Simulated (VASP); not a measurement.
# Na2B: structure and properties in VASP, part 3 of 3

Wanted: the relaxed cell of Na2B and its properties. The cell is invented: other elements were put on sites of a known structure type. It may not be a known or stable phase. Left out of this account: 1 further run (elastic: elastic constants of a metal on too coarse a mesh). The atoms of the start are displaced at random from the sites of a P4/mmm cell.

VASP 6.6.1; PBEsol; plane waves and PAW (Na_pv, B); invented cell.

Still holding for the runs below: This run has no spin polarisation. Its electron count is odd, so without a moment it is a metal by construction. The k-mesh is coarse for a metal.

So far. Step 5 (Bands along the symmetry lines (PBEsol)): Of the bands kept, 2 cross the Fermi level on this path. The relaxed cell has a = 4.837, c = 2.644 Å (conventional setting).

### Step 6. Total and projected DOS (PBEsol)

A density of states needs more k-points than a total energy; ISMEAR = -5 takes tetrahedra, and LORBIT projects the states on the PAW spheres. The mesh is finer than in the run before.

INCAR reads:

```
SYSTEM = Na2B
PREC = Accurate
ENCUT = 420
EDIFF = 1E-06
NELM = 100
ISMEAR = -5
SIGMA = 0.2
LREAL = .FALSE.
ALGO = Normal
GGA = PS
LORBIT = 11
LWAVE = .FALSE.
LCHARG = .FALSE.
NEDOS = 2001
```

POSCAR reads:

```
Na2B
1.0
    4.8369192407      0.0000000000      0.0000000000
    0.0000000000      4.8369192407      0.0000000000
    0.0000000000      0.0000000000      2.6444670249
Na B
2 1
Direct
    0.5000000000      0.0000000000      0.5000000000
    0.0000000000      0.5000000000      0.5000000000
    0.5000000000      0.5000000000      0.0000000000
```

KPOINTS reads:

```
Automatic mesh
0
Gamma
6 6 11
0 0 0
```

The projector-augmented-wave data sets are Na_pv and B (PBE family, release 64).

Command:

```console
mpirun -np 1 vasp_std
```

Output:

```text
[... set-up lines as in an earlier step ...]
 entering main loop
       N       E                     dE             d eps       ncg     rms          rms(c)
DAV:   1     0.105405675582E+03    0.10541E+03   -0.83171E+03  1440   0.126E+03
DAV:   2    -0.121562555317E+01   -0.10662E+03   -0.10449E+03  1488   0.328E+02
DAV:   3    -0.730546181776E+01   -0.60898E+01   -0.59656E+01  1816   0.882E+01
DAV:   4    -0.741829962819E+01   -0.11284E+00   -0.11125E+00  1560   0.119E+01
DAV:   5    -0.742069691476E+01   -0.23973E-02   -0.23885E-02  1844   0.172E+00    0.248E+00
DAV:   6    -0.677307187135E+01    0.64763E+00   -0.10589E+00  1840   0.644E+00    0.986E-01
DAV:   7    -0.672844549894E+01    0.44626E-01   -0.11760E-01  1656   0.197E+00    0.626E-01
DAV:   8    -0.671917513234E+01    0.92704E-02   -0.12757E-02  1580   0.112E+00    0.760E-02
DAV:   9    -0.671796143704E+01    0.12137E-02   -0.11813E-03  1920   0.321E-01    0.447E-02
DAV:  10    -0.671794766526E+01    0.13772E-04   -0.12716E-04  1576   0.103E-01    0.164E-02
DAV:  11    -0.671811891276E+01   -0.17125E-03   -0.57887E-05  2036   0.722E-02    0.437E-03
DAV:  12    -0.671807117091E+01    0.47742E-04   -0.48888E-06  1608   0.132E-02    0.305E-03
DAV:  13    -0.671808579278E+01   -0.14622E-04   -0.36659E-07   936   0.597E-03    0.927E-04
DAV:  14    -0.671809411501E+01   -0.83222E-05   -0.24152E-07   844   0.266E-03    0.206E-04
DAV:  15    -0.671809343313E+01    0.68188E-06   -0.21932E-08   832   0.114E-03
   1 F= -.67180934E+01 E0= -.67180934E+01  d E =0.000000E+00
 -----------------------------------------------------------------------------
|                                                                             |
|           W    W    AA    RRRRR   N    N  II  N    N   GGGG   !!!           |
|           W    W   A  A   R    R  NN   N  II  NN   N  G    G  !!!           |
|           W    W  A    A  R    R  N N  N  II  N N  N  G       !!!           |
|           W WW W  AAAAAA  RRRRR   N  N N  II  N  N N  G  GGG   !            |
|           WW  WW  A    A  R   R   N   NN  II  N   NN  G    G                |
|           W    W  A    A  R    R  N    N  II  N    N   GGGG   !!!           |
|                                                                             |
|     Tetrahedron method does not include variations of the Fermi             |
|     occupations, so forces and stress will be inaccurate. We suggest        |
|     using a different smearing scheme ISMEAR = 1 or 2 for metals in         |
|     relaxations.                                                            |
|                                                                             |
 -----------------------------------------------------------------------------
```

Wall time 62 s (1 MPI rank of AMD EPYC 7R43, shared host); peak memory 0.13 GiB.

From OUTCAR (step 6):

```text
   k-points           NKPTS =     60   k-points in BZ     NKDIM =     60   number of bands    NBANDS=     12

   NELECT =      17.0000    total number of electrons

 E-fermi :   1.2716

 k-point     1 :       0.0000    0.0000    0.0000
  band No.  band energies     occupation
    ...
      5     -22.5770      2.00000
      6     -22.5713      2.00000
      7      -5.9099      2.00000
      8       0.5334      2.00000
      9       0.5334      2.00000
     10       1.2512      0.00238
     11       5.3705      0.00000
     12       7.8438      0.00000

  Total        0.0389919      0.0389919     -0.2526212      0.0000000      0.0000000      0.0000000
  in kB        1.0097385      1.0097385     -6.5419108      0.0000000      0.0000000      0.0000000
  external PRESSURE =      -1.5074779 kB  Pullay stress =       0.0000000 kB

  FREE ENERGIE OF THE ION-ELECTRON SYSTEM (eV)
  ---------------------------------------------------
  free  energy   TOTEN  =        -6.7180934331 eV

  energy  without entropy=       -6.7180934331  energy(sigma->0) =       -6.71809343

[... 7 parts as in an earlier step ...]

[... 10 further parts left out ...]
```

With tetrahedra the forces and stress of a metal are not exact derivatives of the energy.

Numbers from this step:

```
SCF cycles             : 15
irreducible k-points   : 60
free energy (TOTEN)    : -6.718 eV
Fermi energy           : 1.272 eV
pressure               : -0.1507 GPa
DOS at the Fermi level : 1.187 states/eV/cell
```

The density of states has structure finer than the step of the table below, so its rows give means over 1 eV, whole bins alone (the curve runs from -12.0 to 4.02 eV). Peaks (eV: height): total -1.4: 2.10, -0.7: 1.73, 1.3: 2.00, 1.5: 1.91; B p -1.4: 0.524, 0.2: 0.427, 1.3: 0.551, 1.5: 0.525; B s -6.7: 0.430, -3.5: 0.506, -1.4: 0.0815; Na s -6.8: 0.0366, -2.1: 0.0908, -1.4: 0.0894, 3.9: 0.115; Na p -0.7: 0.0718, 0.9: 0.0684, 1.1: 0.0614, 3.9: 0.0552.

States under -12.0 eV and over 4.0 eV are left out. Table of density of states by energy, zero at the Fermi level; means over each step; values in states/eV/cell:

| energy (eV) | total | B p | B s | Na s | Na p |
| --- | --- | --- | --- | --- | --- |
| -8 | 0 | 0 | 0 | 0 | 0 |
| -7 | 0.514 | 0.00218 | 0.178 | 0.0158 | 0.00689 |
| -6 | 0.593 | 0.0114 | 0.207 | 0.0130 | 0.0102 |
| -5 | 0.376 | 0.0153 | 0.131 | 0.00624 | 0.00637 |
| -4 | 0.392 | 0.0157 | 0.149 | 0.00366 | 0.00668 |
| -3 | 0.146 | 0.00783 | 0.0484 | 0.00363 | 0.00210 |
| -2 | 0.770 | 0.123 | 0.00794 | 0.0709 | 0.0173 |
| -1 | 1.53 | 0.354 | 0.0274 | 0.0735 | 0.0513 |
| 0 | 1.26 | 0.331 | 0.0353 | 0.0343 | 0.0449 |
| 1 | 1.45 | 0.374 | 0.0242 | 0.0203 | 0.0534 |
| 2 | 0.991 | 0.221 | 0.0299 | 0.0150 | 0.0277 |
| 3 | 0.574 | 0.104 | 0.0239 | 0.0196 | 0.0168 |

The finer mesh and the other smearing move the Fermi level by +0.04 eV from the 4×4×7 run, a small shift, which tests the Fermi level alone. Of the states within 0.3 eV of the Fermi level, the largest shares in the PAW spheres are B p 27 %. The rest lies in smaller channels or between the spheres.

### Step 7. Core levels (PBEsol)

Core levels shift with the potential at each site, so they tell like atoms on unlike sites apart.

Changes to INCAR since step 6:

```diff
@@ -5,3 +5,3 @@
 NELM = 100
-ISMEAR = -5
+ISMEAR = 1
 SIGMA = 0.2
@@ -13,2 +13,2 @@
 LCHARG = .FALSE.
-NEDOS = 2001
+ICORELEVEL = 1
```

POSCAR is that of step 6.

KPOINTS reads:

```
Automatic mesh
0
Gamma
4 4 7
0 0 0
```

Command:

```console
mpirun -np 1 vasp_std
```

Output:

```text
[... set-up lines as in an earlier step ...]
 entering main loop
       N       E                     dE             d eps       ncg     rms          rms(c)
[... 13 cycles as in an earlier step ...]
   1 F= -.67849381E+01 E0= -.67831880E+01  d E =-.525010E-02
```

Wall time 18 s (1 MPI rank); peak memory 0.11 GiB.

Parts of OUTCAR (step 7):

```text
   NELECT =      17.0000    total number of electrons

 the core state eigenenergies are
   1-  1s  -1027.8557  2s    -50.9927
   2-  1s  -1027.8557  2s    -50.9927
   3-  1s   -173.2652

 E-fermi :   1.2318

[... 19 parts as in an earlier step ...]

[... 2 further parts left out ...]
```

These are scalar-relativistic Kohn-Sham levels of the ground state, with no core hole, so they are not binding energies.

Numbers from this step:

| Item | Value |
| --- | --- |
| SCF cycles | 13 |
| irreducible k-points | 24 |
| free energy (TOTEN) | -6.785 eV |
| Fermi energy | 1.232 eV |
| pressure | -0.03615 GPa |

Kohn-Sham core levels. Core levels, by row:

| atom | shell | level below the Fermi level (eV) |
| --- | --- | --- |
| Na1 | 1s | 1029 |
| Na1 | 2s | 52.22 |
| Na2 | 1s | 1029 |
| Na2 | 2s | 52.22 |
| B3 | 1s | 174.5 |

Atoms of one element give levels within 0.1 eV of each other.

### Step 8. Optical spectrum (PBEsol)

LOPTICS sums transitions from filled to empty bands. The mesh is finer than in the run before. NBANDS is raised for it.

Changes to INCAR since step 7:

```diff
@@ -13,2 +13,5 @@
 LCHARG = .FALSE.
-ICORELEVEL = 1
+LOPTICS = .TRUE.
+NEDOS = 1500
+CSHIFT = 0.1
+NBANDS = 32
```

POSCAR is that of step 7.

KPOINTS reads:

```
Automatic mesh
0
Gamma
6 6 11
0 0 0
```

Command:

```console
mpirun -np 1 vasp_std
```

Output:

```text
[... set-up lines as in an earlier step ...]
 entering main loop
       N       E                     dE             d eps       ncg     rms          rms(c)
DAV:   1     0.164136879141E+03    0.16414E+03   -0.61794E+03  4000   0.463E+02
DAV:   2     0.408680573914E+01   -0.16005E+03   -0.14748E+03  3952   0.210E+02
DAV:   3    -0.724884405447E+01   -0.11336E+02   -0.11213E+02  4656   0.499E+01
DAV:   4    -0.741873847516E+01   -0.16989E+00   -0.16984E+00  4608   0.675E+00
DAV:   5    -0.742005335096E+01   -0.13149E-02   -0.13149E-02  4496   0.584E-01    0.249E+00
DAV:   6    -0.673571440628E+01    0.68434E+00   -0.42995E-01  5544   0.242E+00    0.984E-01
DAV:   7    -0.669328876132E+01    0.42426E-01   -0.43550E-02  5088   0.665E-01    0.654E-01
DAV:   8    -0.668552805726E+01    0.77607E-02   -0.85166E-03  4552   0.449E-01    0.163E-01
DAV:   9    -0.668356469409E+01    0.19634E-02   -0.17881E-03  4856   0.151E-01    0.595E-02
DAV:  10    -0.668355520454E+01    0.94895E-05   -0.87613E-05  4656   0.498E-02    0.189E-02
DAV:  11    -0.668353759575E+01    0.17609E-04   -0.14194E-05  4920   0.140E-02    0.594E-03
DAV:  12    -0.668353657485E+01    0.10209E-05   -0.25778E-06  4760   0.514E-03    0.147E-03
DAV:  13    -0.668353654698E+01    0.27873E-07   -0.16800E-07  2920   0.167E-03
   1 F= -.66835365E+01 E0= -.66806986E+01  d E =-.851387E-02
 optical routines
 imaginary and real dielectric function
 recalculating local potential from charge density
 direction            1
 direction            2
 direction            3
```

Elapsed: 1.9 min, on 1 MPI rank; peak memory 0.2 GiB.

OUTCAR, selected parts (step 8):

```text
   k-points           NKPTS =     60   k-points in BZ     NKDIM =     60   number of bands    NBANDS=     32

   NELECT =      17.0000    total number of electrons

 E-fermi :   1.3695

 k-point     1 :       0.0000    0.0000    0.0000
  band No.  band energies     occupation
    ...
      6     -22.5796      2.00000
      7      -5.9119      2.00000
      8       0.5318      2.00000
      9       0.5318      2.00000
     10       1.2512      1.83198
     11       5.3691     -0.00000
     12       7.7848      0.00000
     13       7.7848      0.00000
     14       7.8430      0.00000
     15       8.4092      0.00000
    ...

  Total        0.1161447      0.1161447     -0.3130192      0.0000000     -0.0000000      0.0000000
  in kB        3.0076986      3.0076986     -8.1059845      0.0000000     -0.0000000      0.0000000
  external PRESSURE =      -0.6968625 kB  Pullay stress =       0.0000000 kB

  FREE ENERGIE OF THE ION-ELECTRON SYSTEM (eV)
  ---------------------------------------------------
  free  energy   TOTEN  =        -6.6835365470 eV

  energy  without entropy=       -6.6750226792  energy(sigma->0) =       -6.68069859

 plasma frequency squared (from intraband transitions) (eV^2)
  --------------------------------------------------------------------------------------
       9.455       0.000       0.000
       0.000       9.455      -0.000
       0.000      -0.000     264.421

[... 8 parts as in an earlier step ...]

[... 9 further parts left out ...]
```

These are independent-particle spectra without excitons or local fields, and fine structure depends on the mesh and on CSHIFT. The intraband (Drude) part is not in this spectrum.

This step gave:

| Quantity | Value |
| --- | --- |
| bands | 32 |
| irreducible k-points | 60 |
| free energy (TOTEN) | -6.684 eV |
| energy at zero smearing | -6.681 eV |
| Fermi energy | 1.369 eV |
| pressure | -0.06969 GPa |

The imaginary dielectric function has structure finer than the step of the table below, so its rows give means over 1 eV, whole bins alone (the curve runs from 0 to 25.0 eV). Peaks (eV: height): xx 0.3: 13.7, 0.8: 13.7, 1.5: 12.2, 2.3: 13.6, 2.7: 11.4, 4.9: 5.70, 5.9: 3.67; zz 0.2: 37.3.

The imaginary dielectric function by photon energy; means over each step:

| photon energy (eV) | xx | zz |
| --- | --- | --- |
| 1 | 9.46 | 0.817 |
| 2 | 8.25 | 0.0988 |
| 3 | 6.54 | 0.204 |
| 4 | 2.59 | 0.421 |
| 5 | 4.31 | 0.416 |
| 6 | 2.60 | 0.220 |
| 7 | 1.09 | 0.396 |
| 8 | 0.610 | 0.185 |
| 9 | 0.513 | 0.0773 |
| 10 | 0.447 | 0.238 |
| 11 | 0.348 | 0.219 |
| 12 | 0.303 | 0.116 |
| 13 | 0.180 | 0.0848 |
| 14 | 0.171 | 0.165 |
| 15 | 0.153 | 0.0793 |
| 16 | 0.135 | 0.0855 |
| 17 | 0.110 | 0.0707 |
| 18 | 0.125 | 0.0697 |
| 19 | 0.0786 | 0.0699 |
| 20 | 0.0776 | 0.0373 |
| 21 | 0.0659 | 0.0604 |
| 22 | 0.0560 | 0.0667 |
| 23 | 0.0454 | 0.0408 |
| 24 | 0.0669 | 0.0590 |

The real dielectric function by photon energy:

| photon energy (eV) | xx | zz |
| --- | --- | --- |
| 0 | 28.7 | 52.0 |
| 1 | 3.14 | -0.543 |
| 2 | 8.91 | 0.991 |
| 3 | -5.10 | 1.20 |
| 4 | 1.91 | 1.04 |
| 5 | -1.12 | 0.597 |
| 6 | -1.06 | 1.20 |
| 7 | -0.749 | 0.913 |
| 8 | -0.385 | 0.843 |
| 9 | 0.237 | 1.08 |
| 10 | 0.0944 | 1.18 |
| 11 | 0.326 | 0.964 |
| 12 | 0.408 | 0.972 |
| 13 | 0.425 | 0.978 |
| 14 | 0.606 | 0.937 |
| 15 | 0.648 | 0.961 |
| 16 | 0.669 | 0.998 |
| 17 | 0.749 | 1.000 |
| 18 | 0.726 | 0.997 |
| 19 | 0.785 | 0.985 |
| 20 | 0.806 | 1.01 |
| 21 | 0.828 | 1.05 |
| 22 | 0.845 | 0.994 |
| 23 | 0.868 | 1.02 |
| 24 | 0.896 | 1.05 |

### Step 9. Relaxing the atoms (PBEsol), changed input

This run is made with a changed input; what comes of it follows.

INCAR reads:

```
SYSTEM = Na2B
PREC = Normal
ENCUT = 250
EDIFF = 1E-06
NELM = 98
ISMEAR = 1
SIGMA = 0.2
LREAL = .FALSE.
ALGO = Normal
GGA = PS
LORBIT = 11
LWAVE = .FALSE.
LCHARG = .FALSE.
IBRION = 2
NSW = 30
ISIF = 2
EDIFFG = -0.01
```

POSCAR is that of step 8.

KPOINTS reads:

```
Automatic mesh
0
Gamma
4 4 7
0 0 0
```

Command:

```console
mpirun -np 1 vasp_std
```

Output:

```text
[... set-up lines as in an earlier step ...]
 entering main loop
       N       E                     dE             d eps       ncg     rms          rms(c)
DAV:   1     0.796598466441E+02    0.79660E+02   -0.68075E+03   608   0.899E+02
DAV:   2    -0.375176988128E+01   -0.83412E+02   -0.82086E+02   636   0.272E+02
DAV:   3    -0.738545437584E+01   -0.36337E+01   -0.35673E+01   688   0.649E+01
DAV:   4    -0.743905667800E+01   -0.53602E-01   -0.53256E-01   668   0.735E+00
DAV:   5    -0.743986653505E+01   -0.80986E-03   -0.80974E-03   684   0.861E-01    0.241E+00
DAV:   6    -0.683950333260E+01    0.60036E+00   -0.82878E-01   724   0.594E+00    0.103E+00
DAV:   7    -0.675570137848E+01    0.83802E-01   -0.24742E-01   676   0.272E+00    0.532E-01
DAV:   8    -0.674986023616E+01    0.58411E-02   -0.25480E-02   600   0.136E+00    0.111E-01
DAV:   9    -0.674864148956E+01    0.12187E-02   -0.25093E-03   632   0.420E-01    0.441E-02
DAV:  10    -0.674866800939E+01   -0.26520E-04   -0.35787E-04   656   0.155E-01    0.191E-02
DAV:  11    -0.674867622724E+01   -0.82179E-05   -0.47885E-05   668   0.365E-02    0.915E-03
DAV:  12    -0.674866915923E+01    0.70680E-05   -0.20546E-05   604   0.204E-02    0.407E-03
DAV:  13    -0.674866864259E+01    0.51664E-06   -0.12846E-06   548   0.972E-03
   1 F= -.67486686E+01 E0= -.67469238E+01  d E =-.674867E+01
 curvature:   0.00 expect dE= 0.000E+00 dE for cont linesearch  0.000E+00
 trial: gam= 0.00000 g(F)=  0.000E+00 g(S)=  0.000E+00 ort = 0.000E+00 (trialstep = 0.100E+01)
 search vector abs. value=  0.100E-09
 reached required accuracy - stopping structural energy minimisation
```

The job ended after 5.8 s (1 MPI rank; peak memory 0.08 GiB).

From OUTCAR (step 9):

```text
   ENCUT  =  250.0 eV  18.37 Ry    4.29 a.u.   6.24  6.24  3.41*2*pi/ulx,y,z

   NELECT =      17.0000    total number of electrons

 E-fermi :   1.2401

 k-point     1 :       0.0000    0.0000    0.0000
  band No.  band energies     occupation
    ...
      6     -22.6436      2.00000
      7      -5.8338      2.00000
      8       0.6004      2.00006
      9       0.6004      2.00006
     10       1.2446      0.96179
     11       5.3565      0.00000
     12       7.7894      0.00000

  Total       -1.2283290     -1.2283290     -1.2093190      0.0000000     -0.0000000      0.0000000
  in kB      -31.8089585    -31.8089585    -31.3166744      0.0000000     -0.0000000      0.0000000
  external PRESSURE =     -31.6448638 kB  Pullay stress =       0.0000000 kB

 POSITION                                       TOTAL-FORCE (eV/Angst)
 -----------------------------------------------------------------------------------
      2.41846      0.00000      1.32223         0.000000      0.000000      0.000000
      0.00000      2.41846      1.32223         0.000000      0.000000      0.000000
      2.41846      2.41846      0.00000         0.000000      0.000000      0.000000
 -----------------------------------------------------------------------------------
    total drift:                               -0.000000     -0.000000      0.000000

  FREE ENERGIE OF THE ION-ELECTRON SYSTEM (eV)
  ---------------------------------------------------
  free  energy   TOTEN  =        -6.7486686426 eV

  energy  without entropy=       -6.7434339671  energy(sigma->0) =       -6.74692375

[... 6 parts as in an earlier step ...]

[... 11 further parts left out ...]
```

Convergence was reached, but on settings outside the sound range, so the numbers are no properties of the crystal.

Against the sound run on this cell (core levels (PBEsol)) the energy at zero smearing moves by +12.1 meV an atom and the pressure by -3.13 GPa.

The fault in the input: cutoff too low (ENCUT = 250 and PREC = "Normal"). Raise ENCUT.

### Step 10. Summary of results

```json
{
  "relaxed volume": "20.62 Å³/atom",
  "relaxed conventional cell a, b, c": "4.837, 4.837, 2.644 Å",
  "space group after relaxing, within 0.02 Å": "P4/mmm (No. 123)",
  "band gap": "none, a metal",
  "DOS at the Fermi level": "1.19 states/eV/cell",
  "shallowest level of the frozen cores": "Na1 2s, 52.2 eV deep"
}
```

In words: With PBEsol, Na2B relaxes to 20.62 Å³/atom in space group P4/mmm and comes out as a metal. Bands along the symmetry lines (PBEsol): Of the bands kept, 2 cross the Fermi level on this path. The k-sampling is coarse for a metal, so the Fermi level, pressures and the shape of the cell carry errors. With an odd electron count and no spin the cell is a metal by construction. No search among competing phases was made. All values are for a static lattice at zero temperature.

[Lines on the potential files, build, host, timing and source positions are cut from VASP's logs without a mark.]

[Logs are printed without paths, hosts, clocks, repeated set-up lines and the standing remarks that a program may print on its own settings, such as how far it seeks lower states.]

[Hosts, paths, dates, database ids (printed as entryN), source tags and the programs' standing remarks are cut or masked in the printed files.]

[A measured line is paired with the nearest computed mode of its activity, which favours agreement.]

[In band tables of VASP the shares of atoms and orbitals are scaled to a sum of 1 inside the atoms' spheres.]
